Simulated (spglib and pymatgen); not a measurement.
# NdScGe: one structure

Space group I4/mmm (No. 139); a = b = 4.318 Å, c = 16.004 Å, α = β = γ = 90.00°

| atom | site | symmetry | x | y | z |
|---|---|---|---|---|---|
| Nd | 4e | 4mm | 0.0000 | 0.0000 | 0.3227 |
| Sc | 4c | mmm. | 0.0000 | 0.5000 | 0.0000 |
| Ge | 4e | 4mm | 0.0000 | 0.0000 | 0.1223 |

Compute the powder pattern for Ag Kα radiation (λ = 0.560885 Å).

Simulated powder pattern, Ag Kα, λ = 0.560885 Å (kinematic, ideal powder, no thermal factors, no anomalous dispersion; the 30 strongest lines at most, above 1 %, up to 2θ = 30°):

| 2θ (°) | d (Å) | I/Imax (%) | hkl |
|---|---|---|---|
| 4.02 | 8.002 | 16 | (002) |
| 8.04 | 4.001 | 11 | (004) |
| 9.59 | 3.356 | 56 | (103) |
| 10.54 | 3.053 | 84 | (110) |
| 11.28 | 2.853 | 80 | (112) |
| 12.07 | 2.667 | 28 | (006) |
| 12.52 | 2.571 | 100 | (105) |
| 13.27 | 2.427 | 76 | (114) |
| 14.93 | 2.159 | 79 | (200) |
| 16.05 | 2.009 | 12 | (116) |
| 16.98 | 1.900 | 7.5 | (204) |
| 17.77 | 1.816 | 23 | (213) |
| 19.24 | 1.678 | 31 | (206) |
| 19.30 | 1.673 | 9.6 | (118) |
| 19.53 | 1.654 | 59 | (215) |
| 19.64 | 1.644 | 34 | (109) |
| 21.17 | 1.527 | 29 | (220) |
| 23.47 | 1.379 | 20 | (1 0 11) |
| 23.70 | 1.366 | 19 | (310) |
| 24.05 | 1.346 | 18 | (312) |
| 24.44 | 1.325 | 15 | (226) |
| 24.67 | 1.313 | 15 | (305) |
| 24.76 | 1.308 | 33 | (219) |
| 25.07 | 1.292 | 23 | (314) |
| 26.68 | 1.215 | 6.0 | (316) |
| 27.77 | 1.169 | 6.1 | (323) |
| 27.93 | 1.162 | 23 | (2 1 11) |
| 28.80 | 1.128 | 5.5 | (318) |
| 28.96 | 1.122 | 17 | (325) |
| 29.03 | 1.119 | 10.0 | (309) |

Coordinates from mp-4854 of the Materials Project (computed, not measured). (spglib and pymatgen; tolerance 0.01 Å.)
